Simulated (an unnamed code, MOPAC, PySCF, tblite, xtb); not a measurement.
Energy landscape of H3, doublet: collinear H-H-H surface. Scanned: first H-H distance and second H-H distance.

Methods: GFN2-xTB, 300 K electronic temperature (tblite); UHF/def2-SVP (PySCF); FCI/cc-pVQZ = full CI/cc-pVQZ, frozen core in the unnamed code; UHF/cc-pVQZ (unnamed code); MP2/cc-pVQZ = MP2 on UHF/cc-pVQZ, frozen core (unnamed code); CCSD/cc-pVQZ = CCSD on UHF/cc-pVQZ, frozen core (unnamed code); CCSD(T)/cc-pVQZ = CCSD(T) on UHF/cc-pVQZ, frozen core (unnamed code); CASSCF(3,3)/cc-pVQZ (unnamed code); MRCISD+Q/cc-pVQZ = FIC MRCISD+Q on CASSCF(3,3)/cc-pVQZ, frozen core run with the unnamed code; NEVPT2/cc-pVQZ = unnamed code with SC NEVPT2 on CASSCF(3,3)/cc-pVQZ, frozen core; NEVPT4(SD)/cc-pVQZ = FIC NEVPT4(SD) on CASSCF(3,3)/cc-pVQZ, frozen core (unnamed code); UKS-PBE0/cc-pVQZ = unrestricted PBE0/cc-pVQZ (unnamed code); UKS-B3LYP/cc-pVQZ = unnamed code with unrestricted B3LYP/cc-pVQZ; UKS-PBE/cc-pVQZ = unrestricted PBE/cc-pVQZ in the unnamed code; PM3, unrestricted, heats of formation (MOPAC); AM1, unrestricted, heats of formation (MOPAC); GFN1-xTB (xtb); UKS-B3LYP/6-31G* = unrestricted B3LYP/6-31G*, spherical d (PySCF); UKS-B3LYP/LANL2DZ = unrestricted B3LYP/LANL2DZ in PySCF; UKS-B3LYP/3-21G = unrestricted B3LYP/3-21G (PySCF); UHF/3-21G = PySCF with unrestricted Hartree-Fock/3-21G.

Energies in kJ/mol at chosen points (x: first H-H distance (Å); y: second H-H distance (Å)), relative to x = 0.73, y = 2.15:

```
method               (1.10, 0.63)  (0.63, 0.92)  (1.10, 1)  (2.15, 0.63)  (0.82, 0.92)  (2.15, 0.73)  (1.37, 1.36)
-------------------  ------------  ------------  ---------  ------------  ------------  ------------  ------------
GFN2-xTB                     94.2         167.5      -34.5          39.4          25.2           0.0          41.0
UHF                         112.6         160.0       76.7          33.1          74.9           0.0         188.6
FCI/cc-pVQZ                  86.0         122.8       53.6          28.1          44.8           0.0         176.6
UHF/cc-pVQZ                 104.3         149.1       82.7          25.6          75.3           0.0         196.3
MP2/cc-pVQZ                  90.1         128.5       71.9          26.3          55.7           0.0         214.8
CCSD/cc-pVQZ                 86.9         124.0       55.1          28.1          46.2           0.0         178.1
CCSD(T)/cc-pVQZ              86.2         123.0       53.9          28.1          45.0           0.0         177.1
CASSCF(3,3)/cc-pVQZ         114.3         160.4       73.2          32.2          77.5           0.0         173.7
MRCISD+Q/cc-pVQZ             86.5         123.1       54.4          28.0          45.1           0.0         178.1
NEVPT2/cc-pVQZ               91.9         129.8       57.0          29.0          50.4           0.0         175.6
NEVPT4(SD)/cc-pVQZ           87.1         123.8       54.8          28.1          45.8           0.0         177.8
UKS-PBE0/cc-pVQZ             77.1         110.0       37.7          29.7          28.6           0.0         165.8
UKS-B3LYP/cc-pVQZ            71.8         104.0       32.8          28.5          23.6           0.0         159.6
UKS-PBE/cc-pVQZ              74.9         106.4       27.5          31.5          21.9           0.0         149.3
PM3                         -37.7         -48.7       23.3           7.8         -68.8           0.0         216.5
AM1                           0.8           5.6       65.8          -0.6          -8.5           0.0         250.7
GFN1-xTB                    111.5         168.6       19.8          53.8          34.7           0.0         115.2
UKS-B3LYP/6-31G*             74.8         108.6       33.5          29.6          25.5           0.0         159.2
UKS-B3LYP/LANL2DZ            73.7         107.7       31.2          30.0          23.3           0.0         159.3
UKS-B3LYP/3-21G              76.3         109.9       31.2          31.7          23.0           0.0         157.9
UHF/3-21G                   106.5         152.6       81.1          27.2          74.5           0.0         191.6
```
